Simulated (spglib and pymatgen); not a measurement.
# ZnP₂: one structure

```cif
data_P16Zn8
_chemical_formula_sum 'Zn8 P16'
_space_group_name_H-M_alt 'P43212'
_space_group_IT_number 96
_space_group_name_Hall 'P 4nw 2abw'
_cell_length_a 5.05272
_cell_length_b 5.05272
_cell_length_c 18.41534
_cell_angle_alpha 90.000
_cell_angle_beta 90.000
_cell_angle_gamma 90.000
loop_
_atom_site_label
_atom_site_type_symbol
_atom_site_symmetry_multiplicity
_atom_site_Wyckoff_symbol
_atom_site_fract_x
_atom_site_fract_y
_atom_site_fract_z
_atom_site_occupancy
Zn1 Zn 8 b 0.15500 0.36304 0.30083 1
P1 P 8 b 0.48163 0.49051 0.12596 1
P2 P 8 b 0.30269 0.18073 0.19075 1
```

### Question
Which lines does a powder of this crystal give with Cu Kα radiation (λ = 1.54184 Å)?

### Answer
Simulated powder pattern, Cu Kα, λ = 1.54184 Å (kinematic, ideal powder, no thermal factors, no anomalous dispersion; the 30 strongest lines at most, above 1 %, up to 2θ = 90°):

```csv
2θ (°),I/Imax (%),hkl
22.80,6.2,(103)
25.39,19,(111)
26.19,96,(104)
26.76,100,(112)
28.91,7.8,(113)
30.02,11,(105)
31.70,31,(114)
35.88,13,(201)
38.54,5.9,(203)
38.58,6.8,(107)
38.68,11,(116)
39.13,10,(008)
40.74,14,(204)
41.13,41,(212)
42.64,7.3,(213)
43.19,5.8,(108)
46.96,20,(118)
47.19,6.9,(215)
50.13,48,(216)
51.13,5.8,(220)
52.16,19,(222)
53.88,19,(208)
56.19,17,(1 1 10)
57.70,21,(310)
58.34,27,(304)
60.31,6.5,(0 0 12)
73.92,9.6,(2 2 10)
85.40,11,(2 1 14)
88.24,6.1,(408)
88.30,8.0,(3 1 12)
```

Structure: Materials Project mp-11025, relaxed with DFT. Worked out with spglib and pymatgen to 0.01 Å.
